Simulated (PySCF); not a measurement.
Gas-phase reaction: 2 SnI2 + 2 F → SnI4 + SnF2

Method: PySCF energies plus ideal-gas RRHO corrections (1 bar). † marks an energy on the PBE0/def2-TZVP geometry and frequencies. MP2 freezes the core. Open shells (unrestricted): F (multiplicity 2, electronic degeneracy 6); the rest are closed-shell singlets. Spin-orbit splitting is ignored; it lowers the true energy and changes the entropy of F. I, Sn: scalar-relativistic def2 core potential, no spin-orbit coupling. MP2 isn't extrapolated to the basis-set limit; its ΔH°(298 K) is -768.9 kJ in def2-SVP and -820.5 kJ in def2-TZVPP. The harmonic model lacks anharmonicity and excited electronic states, which grow with temperature; levels with a mode under 35 cm⁻¹ are left out. Soft modes under 120 cm⁻¹ make the harmonic entropy rough for SnI2, SnI4.

```json
[
 {"level": "BLYP/def2-TZVP†", "ΔE electronic, kJ": "-748", "ΔH°(298 K), kJ": "-742", "ΔS°(298 K), J/K": "-281", "ΔG°(1200 K), kJ": "-408"},
 {"level": "HF/def2-TZVP†", "ΔE electronic, kJ": "-500", "ΔH°(298 K), kJ": "-494", "ΔS°(298 K), J/K": "-281", "ΔG°(1200 K), kJ": "-159"},
 {"level": "MP2/def2-SVP†", "ΔE electronic, kJ": "-775", "ΔH°(298 K), kJ": "-769", "ΔS°(298 K), J/K": "-281", "ΔG°(1200 K), kJ": "-435"},
 {"level": "PBE0/def2-QZVP†", "ΔE electronic, kJ": "-758", "ΔH°(298 K), kJ": "-752", "ΔS°(298 K), J/K": "-281", "ΔG°(1200 K), kJ": "-418"},
 {"level": "PBE0/def2-SVP†", "ΔE electronic, kJ": "-710", "ΔH°(298 K), kJ": "-704", "ΔS°(298 K), J/K": "-281", "ΔG°(1200 K), kJ": "-370"}
]
```
ΔH° is lowest at MP2/def2-SVP† and highest at HF/def2-TZVP†. No reference value is set beside these.
